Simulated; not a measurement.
# A thicker film of CaTiO3 (001), TiO2 faces from two thinner ones

In a field along its normal an insulating film takes a dipole p. Written as a length, p/(ε₀AE), it should grow by 1 − 1/ε for each ångström added.

How it was computed: unnamed code, plane waves with PAW datasets (the program's set soft_2), PBEsol; perovskite films relaxed at a bulk in-plane lattice constant near the measured one, then held in weak fields of both signs with a dipole correction (A is the cell's area, E the outer field).

```
    run  distance between the outer atoms (Å)  p/(ε₀AE) (Å)
2 units                                 7.631         8.332
3 units                                11.494        11.538
5 units                                19.198             ?
```

Q: Estimate the withheld value from the rows shown.

Two rows fix a line: slope = (11.538 − 8.332) / (11.494 − 7.631) = 0.8299, intercept 1.9991. That slope means ε = 1/(1 − 0.8299) = 5.88. At 19.198 it gives 0.8299 × 19.198 + 1.9991 = 17.932 Å, beyond the rows fitted. Rounding of the rows alone allows about ±0.005 Å there; two rows can't show whether the line holds.

The run itself gives 17.988 Å: a miss of +0.056 Å, or 0.3 % of the value. The length is met to within 1 %, though ε is more sensitive than the length: the two thickest films give ε = 6.14.

Caveats: This is the electronic response alone. A unit is one step of the cut along the normal (a plane, a pair of planes or a cell), and the layers relax along it, away from their bulk spacing where the functional's lattice constant differs from the one held.

Measured cost of this study's runs, whether or not they are used above (PBEsol, k-mesh 8×8×1, cutoff 420 eV), all on 4 threads of Arm Neoverse V1, shared host:

| run | formula | atoms | runs | wall time |
| --- | --- | --- | --- | --- |
| relaxation of atoms | Ca2Ti3O8 | 13 | 3 | 49 to 80 s each |
| SCF | Ca2Ti3O8 | 13 | 2 | 19 s each |
| relaxation of atoms | Ca3Ti4O11 | 18 | 1 | 2.4 min |
| SCF | Ca3Ti4O11 | 18 | 2 | 34 s each |
| relaxation of atoms and DOS | Ca5Ti6O17 | 28 | 1 | 7.5 min |
| SCF | Ca5Ti6O17 | 28 | 2 | 87 to 89 s each |
| relaxation of atoms | Ca5Ti6O17 | 28 | 2 | 5.5 to 5.6 min each |

[Logs are printed without paths, hosts, clocks, repeated set-up lines and the standing remarks that a program may print on its own settings, such as how far it seeks lower states.]
